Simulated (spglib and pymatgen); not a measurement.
# Ba3(AlSn)2 in Immm

Space group Immm (No. 71); a = 4.6215 Å, b = 5.3018 Å, c = 20.7147 Å, α = β = γ = 90.00°

```tsv
atom	site	symmetry	x	y	z
Ba	2b	mmm	0.5000	0.0000	0.0000
Ba	4i	mm2	0.0000	0.0000	0.1821
Al	4j	mm2	0.0000	0.5000	0.0617
Sn	4i	mm2	0.0000	0.0000	0.3648
```

Question: List all atoms of the conventional cell.

Answer: 14 atoms, in fractional coordinates:

| atom | x | y | z |
|---|---|---|---|
| Ba | 0.0000 | 0.5000 | 0.5000 |
| Ba | 0.5000 | 0.0000 | 0.0000 |
| Ba | 0.0000 | 0.0000 | 0.1821 |
| Ba | 0.0000 | 0.0000 | 0.8179 |
| Ba | 0.5000 | 0.5000 | 0.3179 |
| Ba | 0.5000 | 0.5000 | 0.6821 |
| Al | 0.0000 | 0.5000 | 0.0617 |
| Al | 0.0000 | 0.5000 | 0.9383 |
| Al | 0.5000 | 0.0000 | 0.4383 |
| Al | 0.5000 | 0.0000 | 0.5617 |
| Sn | 0.0000 | 0.0000 | 0.3648 |
| Sn | 0.0000 | 0.0000 | 0.6352 |
| Sn | 0.5000 | 0.5000 | 0.1352 |
| Sn | 0.5000 | 0.5000 | 0.8648 |

Structure: Materials Project mp-7377, relaxed with DFT. (spglib and pymatgen; tolerance 0.01 Å.)
